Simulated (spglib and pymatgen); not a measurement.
Space group R-3, hexagonal axes (No. 148); a = b = 11.0824 Å, c = 11.5616 Å, α = β = 90.00°, γ = 120.00°

```csv
atom,site,symmetry,x,y,z
Ti,3a,-3.,0.0000,0.0000,0.0000
Ag,6c,3.,0.0000,0.0000,0.3205
I,18f,1,0.3989,0.0066,0.2262
O,18f,1,0.0874,0.1650,0.1015
O,18f,1,0.4020,0.1604,0.0256
O,18f,1,0.0744,0.5264,0.1135
```

Question: Which lines does a powder of this crystal give with neutron radiation (λ = 1.5401 Å)?

Answer: Simulated powder pattern, neutron, λ = 1.5401 Å (kinematic, ideal powder, no thermal factors, coherent scattering alone; the 30 strongest lines at most, above 1 %, up to 2θ = 90°):

| 2θ (°) | d (Å) | I/Imax (%) | hkl |
|---|---|---|---|
| 24.07 | 3.692 | 42 | (2 0 -2 2) |
| 25.71 | 3.461 | 51 | (2 1 -3 1)+(3 -1 -2 1) |
| 34.54 | 2.594 | 39 | (1 3 -4 1)+(4 -3 -1 1) |
| 36.24 | 2.476 | 31 | (0 2 -2 4) |
| 36.46 | 2.462 | 100 | (0 3 -3 3)+(3 0 -3 3) |
| 37.14 | 2.418 | 17 | (4 -1 -3 2)+(3 1 -4 2) |
| 40.06 | 2.248 | 35 | (0 1 -1 5) |
| 41.71 | 2.163 | 83 | (5 -2 -3 1)+(3 2 -5 1) |
| 49.28 | 1.847 | 23 | (3 3 -6 0) |
| 49.47 | 1.840 | 28 | (1 4 -5 3)+(5 -1 -4 3) |
| 50.01 | 1.822 | 62 | (5 0 -5 2) |
| 57.58 | 1.599 | 54 | (0 5 -5 4) |
| 62.68 | 1.480 | 23 | (5 1 -6 4)+(6 -1 -5 4) |
| 62.85 | 1.477 | 27 | (5 0 -5 5) |
| 64.05 | 1.452 | 22 | (1 6 -7 1)+(7 -6 -1 1) |
| 65.31 | 1.427 | 21 | (6 -2 -4 5)+(4 2 -6 5) |
| 65.78 | 1.418 | 21 | (5 -1 -4 6)+(4 1 -5 6) |
| 67.56 | 1.385 | 21 | (7 -3 -4 4)+(4 3 -7 4) |
| 68.88 | 1.362 | 17 | (3 5 -8 1)+(8 -5 -3 1) |
| 72.41 | 1.304 | 18 | (4 4 -8 3)+(8 -4 -4 3) |
| 72.84 | 1.297 | 19 | (8 -6 -2 2)+(2 6 -8 2) |
| 73.66 | 1.285 | 20 | (0009) |
| 74.57 | 1.271 | 23 | (7 1 -8 0)+(1 7 -8 0) |
| 75.91 | 1.252 | 27 | (0 5 -5 7) |
| 76.87 | 1.239 | 33 | (8 -5 -3 4)+(7 0 -7 4) |
| 79.19 | 1.208 | 44 | (2 3 -5 8)+(5 -3 -2 8) |
| 81.53 | 1.179 | 26 | (5 3 -8 5)+(8 -3 -5 5) |
| 83.74 | 1.154 | 23 | (3 6 -9 3)+(6 3 -9 3) |
| 88.03 | 1.108 | 28 | (5 5 -10 0) |
| 89.37 | 1.095 | 20 | (5 -4 -1 9)+(1 4 -5 9) |

Structure: Materials Project mp-1194095, relaxed with DFT. (spglib and pymatgen; tolerance 0.01 Å.)
